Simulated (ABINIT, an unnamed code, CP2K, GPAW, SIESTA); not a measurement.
**AlAs (F-43m, 2 atoms in the cell) computed with different codes at matched settings**

Band-structure calculation.

```
CELL_PARAMETERS angstrom
      0.00000     2.83000     2.83000
      2.83000     0.00000     2.83000
      2.83000     2.83000     0.00000
ATOMIC_POSITIONS crystal
  Al 0.00000 0.00000 0.00000
  As 0.25000 0.25000 0.25000
```

Shared settings, as the unnamed code writes them: kpoints.mp_grid.grid = 8 8 8; scf.occupations.method = fermi_dirac; scf.occupations.width = 0.0037 Ry. Potentials and cutoffs stand in the table.

```tsv
code	model	gap along the path (eV)	smallest direct gap (eV)	cutoff
unnamed code	PBE, default PAW files	1.44	2.06	30.9 Ry
CP2K	PBE, GPW, DZVP-MOLOPT-SR-GTH basis, GTH-PBE potentials (GTH_POTENTIALS)	1.61	2.14	grid 400 Ry
SIESTA	GGA PBE, numerical atomic orbitals DZP, PseudoDojo PBE standard norm-conserving potentials (rewritten from UPF to PSML)	1.62	2.31	grid 300 Ry
ABINIT	PBE, norm-conserving pseudopotentials (PseudoDojo nc-sr-05 PBE standard)	1.44	2.05	84 Ry
GPAW	PBE, GPAW PAW datasets PBE (gpaw-data 1.0.1)	1.43	2.07	600 eV
```

The spread over the programs that give each value: gap along the path within 0.19 eV; smallest direct gap within 0.26 eV.

CP2K and SIESTA use small atom-centred bases, whose incompleteness enters pressures, forces and empty levels differently from a plane-wave cutoff.

In the gap along the path, CP2K and SIESTA stand apart from the plane-wave programs.

The starting cell has typed, rounded lattice constants, without a prior relaxation at this level.

Left out of this page: Quantum ESPRESSO, Elk and FLEUR (not drawn, or without a comparable value).

Keys are those of the unnamed code.
